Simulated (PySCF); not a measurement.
Input file for PySCF: R-BP86/6-31G* on CH6Si2 (SMILES C[Si][SiH3]), a point of a torsion scan.

```python
from pyscf import gto, scf, dft, mp
from pyscf.data.elements import chemcore

mol = gto.M(
    atom='''
    C     1.77057351   -0.06771444    0.03411215
    Si    0.27512803    0.72056872   -0.89921266
    Si   -1.61503145   -0.40818677   -0.25619582
    H     2.29274772   -0.75440790   -0.63008888
    H     2.49233691    0.69389343    0.32338249
    H     1.49883587   -0.61934619    0.93330740
    H    -1.80824238   -1.55591034    0.64967875
    H    -2.26526398   -0.84261097   -1.50712481
    H    -2.50073672    0.62843571    0.30944171
    ''',
    basis='6-31g*',
    cart=True,
    charge=0, spin=0, verbose=3, max_memory=1800)
mf = dft.RKS(mol, xc='b88,p86')
mf.conv_tol = 1e-8
mf.max_cycle = 100
mf.kernel()
if not mf.converged:
    mf = mf.newton().run(mf.mo_coeff, mf.mo_occ)
```

Program output:

```
converged SCF energy = -620.642845583381
```

The run converged.

Cost: roughly 23 core-seconds.
